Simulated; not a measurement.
System: cyanogen, C$_{2}$N$_{2}$, charge 0, multiplicity 1. 
Structure (B3LYP-D3(BJ)/def2-TZVP minimum search):
```xyz
4

N      0.0000     0.0000    -1.8403
C      0.0000     0.0000    -0.6880
C      0.0000     0.0000     0.6880
N      0.0000     0.0000     1.8403
```
Charge 0, spin multiplicity 1.

Computed values are from the program. Cores are frozen in the correlated levels unless marked. Open shells are spin-unrestricted. No spin-orbit coupling. Non-relativistic. CBS marks a two-point X^-3 extrapolation of the correlation energy; Hartree-Fock from the larger set. [CCSD(T)-MP2]/basis is that difference in the basis named.

```json
{
 "atomisation energy De": "498.0 kcal/mol at CCSD(T)/CBS(aug-cc-pVTZ,aug-cc-pVQZ)",
 "vertical electron affinity (to the doublet; negative means unbound)": "-0.15 eV at RI-MP2/CBS(aug-cc-pVTZ,aug-cc-pVQZ)+[CCSD(T)-MP2]/aug-cc-pVTZ",
 "total_energy": "-185.4322 Eh at CCSD(T)/CBS(aug-cc-pVTZ,aug-cc-pVQZ)",
 "dipole_moment": "0.00 D at CCSD(T)/aug-cc-pVDZ",
 "T1 diagnostic": "0.015 at CCSD/aug-cc-pVQZ",
 "measured enthalpy of formation, 298 K": "74.1 kcal/mol (Active Thermochemical Tables 1.112 (ions: stationary electron), as tabulated in the package chemicals)",
 "measured_dipole_moment": "0.00 D (NIST CCCBDB, as tabulated in the package chemicals; older table, unchecked)"
}
```

The Hartree-Fock reference is unstable (checked in the largest basis), which strains HF and MP2.
